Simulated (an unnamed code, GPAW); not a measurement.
**Accuracy in the optics of WS2 (model structure)**

Settings are changed, step by step, from a base run on WS2 (model structure). The cell was made here by substitution or stacking, whether or not such a phase is known. The cell is first relaxed with the unnamed code.

Method: DFT, PBE, plane-wave PAW (GPAW data sets), scalar-relativistic, RPA, optical limit, in GPAW 26.7.0.

Most raw output is cut from this account.

### Step 1. Set-up

The cell holds 3 atoms: 1 W and 2 S. Its edges and angles: a = 3.234 Å, b = 3.234 Å, c = 30.036 Å, α = 90.0°, β = 90.0°, γ = 60.0°. All Mo replaced by W in a single layer of MoS2. Vacuum lies along c. The height across the vacuum is the one that the program set for its solve, not the one typed.

### Step 2. Relaxation

The structure was built or cut out here, so it is relaxed before any spectrum is computed.

This step: DFT, PBE, plane-wave PAW, default files, scalar-relativistic, relaxation (unnamed code).

input.yaml

```yaml
crystal:
  lattice:
    - [3.23372308, 0.0, 0.0]
    - [1.61686154, 2.80048634, 0.0]
    - [0.0, 0.0, 19.05749833]
  atoms:
    - { symbol: W, position: [0.33333333, 0.33333333, 0.5] }
    - { symbol: S, position: [0.0, 0.0, 0.41819555] }
    - { symbol: S, position: [0.66666667, 0.66666667, 0.58180445] }
  periodic: [true, true, false]
kpoints:
  mp_grid: { grid: [8, 8, 1] }
scf:
  occupations: { method: fermi_dirac, width: 0.05 }
hamiltonian:
  xc: pbe
output:
  forces: true
  stress: true
relax:
  f_tol: 0.02
  max_steps: 50
  cell: {}
```

On the command line:

```sh
$ dft run input.yaml --threads 1 --pin off --max-ram 4096MiB --backend cpu --events-out ev --progress --plain --runs-dir out
```

Wall time 12 s (1 thread of Arm Neoverse V2, shared host); peak memory 0.45 GiB.

With the open boundary the program solves in a cell lengthened to 30.0 Å along the normal; volumes below are of that cell.

Relaxation path:

```
step  energy less that of the first step (eV)  largest force component (eV/Å)  volume (Å³)
   1                                   0.0000                          0.0727       272.01
   2                                  -0.0027                          0.0232       268.98
   3                                  -0.0028                          0.0022       268.43
  4*                                  -0.0027                          0.0021       268.43
```

Relaxation steps marked * repeat the geometry before them on a plane-wave basis chosen anew for their cell, so energy and pressure can jump there.

The run keeps the 12 symmetry operations that it works with, so distortions that break them were not tested.

```
cell as run  before  after  change
      a (Å)   3.234  3.212  -0.7 %
      b (Å)   3.234  3.212  -0.7 %
```

The atoms that moved most (Å, along periodic axes as changes of fractional coordinates times the final cell, across vacuum about the mean position):

```
atom     dx     dy      dz  length
  S3  0.000  0.000   0.017   0.017
  S2  0.000  0.000  -0.017   0.017
```

Final coordinates:

```cif
data_structure
_symmetry_space_group_name_H-M 'P 1'
_symmetry_Int_Tables_number 1
_cell_length_a 3.2124
_cell_length_b 3.2124
_cell_length_c 30.0360
_cell_angle_alpha 90.000
_cell_angle_beta 90.000
_cell_angle_gamma 60.000
_cell_volume 268.43
loop_
_atom_site_label
_atom_site_type_symbol
_atom_site_fract_x
_atom_site_fract_y
_atom_site_fract_z
_atom_site_occupancy
W1 W 0.33333 0.33333 0.31724 1
S2 S 0.00000 0.00000 0.26478 1
S3 S 0.66667 0.66667 0.36971 1
```

The relaxation ends with a largest force component of 0.0021 eV/Å.

### Step 3. Ground state

The self-consistent density comes first; it also tells whether there is a gap, which decides the occupations and the need for a Drude term.

This step: DFT, PBE, plane-wave PAW (GPAW data sets), scalar-relativistic, ground state (GPAW 26.7.0).

The cell differs from the one that the last finished run ended in (c 30.036 → 19.057 Å).

gs.py

```python
from ase import Atoms
from ase.dft.bandgap import bandgap
from gpaw import GPAW, PW, FermiDirac

atoms = Atoms(['W', 'S', 'S'],
              cell=[[3.21241886, 0.00000000, 0.00000000],
                    [1.60620943, 2.78203634, 0.00000000],
                    [0.00000000, 0.00000000, 19.05749833]],
              scaled_positions=[[0.33333333, 0.33333333, 0.50000000],
                                [1.00000000, 1.00000000, 0.41731815],
                                [0.66666667, 0.66666667, 0.58268185]],
              pbc=[True, True, False])
atoms.calc = GPAW(mode=PW(500), xc='PBE', kpts={'size': (8, 8, 1), 'gamma': True},
                  occupations=FermiDirac(0.05), maxiter=150, txt='gs.txt')
print('energy (eV)', atoms.get_potential_energy())
print('Fermi level (eV)', atoms.calc.get_fermi_level())
print('valence electrons', atoms.calc.get_number_of_electrons())
print('gap (eV)', bandgap(atoms.calc, output=None)[0])
print('direct gap (eV)', bandgap(atoms.calc, direct=True, output=None)[0])
atoms.calc.write('gs.gpw')
```

On the command line:

```sh
$ OMP_NUM_THREADS=1 python gs.py
```

Numbers from this step:

* energy: -21.34 eV
* Fermi energy: -0.4768 eV
* electrons: 26

There are states at the Fermi level within the smearing, so the occupations stay smeared and the carriers get a Drude term.

### Step 4. Bands for the response

At the fixed density, many empty bands are solved on the mesh of the response, since the spectrum sums over them.

This step: DFT, PBE, plane-wave PAW (GPAW data sets), scalar-relativistic, bands at fixed density (GPAW 26.7.0).

nscf.py

```python
from ase.dft.bandgap import bandgap
from gpaw import GPAW, FermiDirac

calc = GPAW('gs.gpw').fixed_density(kpts={'size': (24, 24, 1), 'gamma': True}, nbands=52, convergence={'bands': 46},
                                    occupations=FermiDirac(0.05), txt='nscf.txt')
print('gap (eV)', bandgap(calc, output=None)[0])
print('direct gap (eV)', bandgap(calc, direct=True, output=None)[0])
print('top band over the Fermi level (eV)', min(calc.get_eigenvalues(kpt=k)[45] for k in range(len(calc.get_ibz_k_points()))) - calc.get_fermi_level())
calc.write('full.gpw', mode='all')
```

On the command line:

```sh
$ OMP_NUM_THREADS=1 python nscf.py
```

### Step 5. Dielectric function, RPA

Transitions between filled and empty bands, summed over the zone, give the optical response, so mesh, band count and broadening shape it.

The induced potential is part of this response.

This step: DFT, PBE, plane-wave PAW (GPAW data sets), scalar-relativistic, RPA, optical limit (GPAW 26.7.0).

df.py

```python
from gpaw.response.df import DielectricFunction

df = DielectricFunction('full.gpw', frequencies={'type': 'nonlinear', 'domega0': 0.03, 'omega2': 8},
                        ecut=50,
                        eta=0.1,
                        nbands=46,
                        truncation='2D',
                        rate=0.2,
                        txt='df.txt')
for direction in ['x', 'z']:
    df.get_polarizability(xc='RPA', direction=direction, filename=f'df_{direction}.csv')
```

On the command line:

```sh
$ OMP_NUM_THREADS=1 python df.py
```

Read-outs, printed or worked out from the files:

* strongest absorbance peak: 6.677 eV
* peak absorbance: 17.23 %

The absorbance of the free sheet, E ∥ x has structure finer than the step of the table below, so its rows give means over 0.5 eV, whole bins alone (the curve runs from 0.619 to 17.4 eV). Peaks (eV: height): 1.04: 11.2, 5.17: 16.0, 6.66: 17.2, 9.09: 12.3, 10.03: 10.9.

Absorbance of the free sheet, E ∥ x against photon energy; means over each step:

photon energy (eV), absorbance of the free sheet, E ∥ x (%) and a bar from the least value:
```
      1.0        9.6 ##############
      1.5        5.8 #####
      2.0        4.0 
      2.5        4.4 #
      3.0        4.7 ##
      3.5        5.7 ####
      4.0        5.5 ####
      4.5        8.1 ##########
      5.0       13.3 ########################
      5.5       13.6 ########################
      6.0       13.2 #######################
      6.5       15.8 ##############################
      7.0       15.1 ############################
      7.5       11.4 ###################
      8.0        8.0 ##########
      8.5        9.6 ##############
      9.0       11.5 ###################
      9.5       10.0 ###############
     10.0       10.5 #################
     10.5        9.6 ##############
     11.0        9.6 ##############
     11.5        9.2 #############
     12.0        7.4 #########
     12.5        6.7 #######
     13.0        7.5 #########
     13.5        7.1 ########
     14.0        6.7 #######
     14.5        6.7 #######
     15.0        6.9 #######
     15.5        7.0 ########
     16.0        6.7 #######
     16.5        5.3 ###
     17.0        4.3 #
```

### Step 6. Tetrahedron sum

Tetrahedron integration interpolates energies linearly between mesh points.

Changes to df.py since step 5:

```diff
@@ -7,5 +7,6 @@
                         truncation='2D',
+                        integrationmode='tetrahedron integration',
                         rate=0.2,
                         txt='df.txt')
-for direction in ['x', 'z']:
+for direction in ['x']:
     df.get_polarizability(xc='RPA', direction=direction, filename=f'df_{direction}.csv')
```

On the command line:

```sh
$ OMP_NUM_THREADS=1 python df.py
```

Numbers from this step:

```
strongest absorbance peak : 6.709 eV
peak absorbance           : 17.05 %
```

The tetrahedron sum gives smoother curves; where it departs from the point sum, at least one of the two isn't converged on this mesh.

The absorbance of the free sheet has structure finer than the step of the table below, so its rows give means over 0.5 eV, whole bins alone (the curve runs from 0.619 to 17.4 eV). Peaks (eV: height): base run 1.04: 11.2, 5.17: 16.0, 6.66: 17.2, 9.09: 12.3, 10.03: 10.9; tetrahedron sum 1.11: 10.0, 5.22: 15.2, 6.71: 17.1, 9.09: 12.7, 11.18: 10.9, 15.73: 7.90.

The runs together. The absorbance of the free sheet by photon energy; means over each step:

```
photon energy (eV)  base run (%)  tetrahedron sum (%)
               1.0          9.64                 8.63
               1.5          5.84                 5.67
               2.0          4.03                 3.45
               2.5          4.44                 4.10
               3.0          4.70                 4.78
               3.5          5.67                 5.82
               4.0          5.50                 5.74
               4.5          8.14                 7.54
               5.0          13.3                 12.6
               5.5          13.6                 13.3
               6.0          13.2                 13.3
               6.5          15.8                 15.8
               7.0          15.1                 15.0
               7.5          11.4                 11.7
               8.0          8.00                 8.19
               8.5          9.59                 9.79
               9.0          11.5                 11.9
               9.5          10.0                 10.2
              10.0          10.5                 10.2
              10.5          9.59                 9.25
              11.0          9.61                 10.1
              11.5          9.25                 9.38
              12.0          7.42                 7.68
              12.5          6.71                 7.03
              13.0          7.51                 7.24
              13.5          7.11                 6.43
              14.0          6.65                 6.04
              14.5          6.67                 6.27
              15.0          6.86                 6.67
              15.5          7.05                 7.31
              16.0          6.66                 6.65
              16.5          5.33                 5.18
              17.0          4.34                 4.30
```

The strongest peak goes from 6.68 to 6.71 eV.

### Step 7. Broadening, 0.02 eV

Only the lines' width or shape changes, not the transitions.

Changes to df.py since step 6:

```diff
@@ -4,6 +4,5 @@
                         ecut=50,
-                        eta=0.1,
+                        eta=0.02,
                         nbands=46,
                         truncation='2D',
-                        integrationmode='tetrahedron integration',
                         rate=0.2,
```

On the command line:

```sh
$ OMP_NUM_THREADS=1 python df.py
```

The sum runs over mesh points 0.09 Å⁻¹ apart with no interpolation, so peaks are partly noise of the mesh, and the Drude plasma energy, a sum over the Fermi surface, isn't converged.

The absorbance of the free sheet has structure finer than the step of the table below, so its rows give means over 0.5 eV, whole bins alone (the curve runs from 0.619 to 17.4 eV). Peaks (eV: height): base run 1.04: 11.2, 5.17: 16.0, 6.66: 17.2, 9.09: 12.3, 10.03: 10.9; broadening, 0.02 eV 1.04: 14.4, 5.12: 19.9, 6.28: 17.8, 6.60: 20.8, 8.70: 13.3, 9.09: 15.2, 10.03: 12.0.

The runs together. The absorbance of the free sheet by photon energy; means over each step:

```
photon energy (eV)  base run (%)  broadening, 0.02 eV (%)
               1.0          9.64                     10.6
               1.5          5.84                     5.02
               2.0          4.03                     3.74
               2.5          4.44                     4.44
               3.0          4.70                     4.62
               3.5          5.67                     5.70
               4.0          5.50                     5.09
               4.5          8.14                     8.01
               5.0          13.3                     14.1
               5.5          13.6                     13.6
               6.0          13.2                     13.1
               6.5          15.8                     16.5
               7.0          15.1                     15.5
               7.5          11.4                     11.4
               8.0          8.00                     7.12
               8.5          9.59                     9.62
               9.0          11.5                     11.8
               9.5          10.0                     9.66
              10.0          10.5                     10.9
              10.5          9.59                     9.40
              11.0          9.61                     9.65
              11.5          9.25                     9.39
              12.0          7.42                     7.28
              12.5          6.71                     6.50
              13.0          7.51                     7.62
              13.5          7.11                     7.02
              14.0          6.65                     6.53
              14.5          6.67                     6.64
              15.0          6.86                     6.92
              15.5          7.05                     7.12
              16.0          6.66                     6.70
              16.5          5.33                     5.28
              17.0          4.34                     4.16
```

### Step 8. Another setting tried

In this try the input is made faulty on purpose, to show what that does.

Changes to df.py since step 7:

```diff
@@ -4,3 +4,3 @@
                         ecut=50,
-                        eta=0.02,
+                        eta=0.005,
                         nbands=46,
```

On the command line:

```sh
$ OMP_NUM_THREADS=1 python df.py
```

The run finished. A setting was moved off its sound value on purpose, so it serves as a test and not as the result.

The fault put into the input: a broadening far under the mesh's level spacing.

The base run's input doesn't have this fault.

The absorbance of the free sheet has structure finer than the step of the table below, so its rows give means over 0.5 eV, whole bins alone (the curve runs from 0.619 to 17.4 eV). Peaks (eV: height): sound run 1.04: 11.2, 5.17: 16.0, 6.66: 17.2, 9.09: 12.3, 10.03: 10.9; this run 4.98: 18.6, 5.12: 22.6, 5.42: 18.8, 6.28: 18.8, 6.39: 18.2, 6.60: 23.5, 6.71: 21.0.

The runs together. Table of absorbance of the free sheet by photon energy; means over each step:

```
photon energy (eV)  sound run (%)  this run (%)
               1.0           9.64          10.7
               1.5           5.84          4.68
               2.0           4.03          3.70
               2.5           4.44          4.42
               3.0           4.70          4.60
               3.5           5.67          5.69
               4.0           5.50          4.99
               4.5           8.14          7.94
               5.0           13.3          14.2
               5.5           13.6          13.5
               6.0           13.2          13.0
               6.5           15.8          16.6
               7.0           15.1          15.5
               7.5           11.4          11.4
               8.0           8.00          6.87
               8.5           9.59          9.65
               9.0           11.5          11.8
               9.5           10.0          9.53
              10.0           10.5          10.9
              10.5           9.59          9.32
              11.0           9.61          9.64
              11.5           9.25          9.42
              12.0           7.42          7.26
              12.5           6.71          6.46
              13.0           7.51          7.64
              13.5           7.11          6.99
              14.0           6.65          6.48
              14.5           6.67          6.63
              15.0           6.86          6.93
              15.5           7.05          7.14
              16.0           6.66          6.69
              16.5           5.33          5.27
              17.0           4.34          4.11
```

### Step 9. Carrier damping, 0.01 eV

The carriers' scattering rate is a typed number in the Drude term.

Changes to df.py since step 8:

```diff
@@ -4,6 +4,6 @@
                         ecut=50,
-                        eta=0.005,
+                        eta=0.1,
                         nbands=46,
                         truncation='2D',
-                        rate=0.2,
+                        rate=0.01,
                         txt='df.txt')
```

On the command line:

```sh
$ OMP_NUM_THREADS=1 python df.py
```

Numbers from this step:

* strongest absorbance peak: 6.677 eV
* peak absorbance: 17.20 %

(Continued in part 2 of 2.)

[Machine, clock and banner lines and Python warnings are left out of the logs.]

[Logs are printed without paths, hosts, clocks, repeated set-up lines and the standing remarks that a program may print on its own settings, such as how far it seeks lower states.]

[Hosts, paths, dates, database ids (printed as entryN), source tags and the programs' standing remarks are cut or masked in the printed files.]
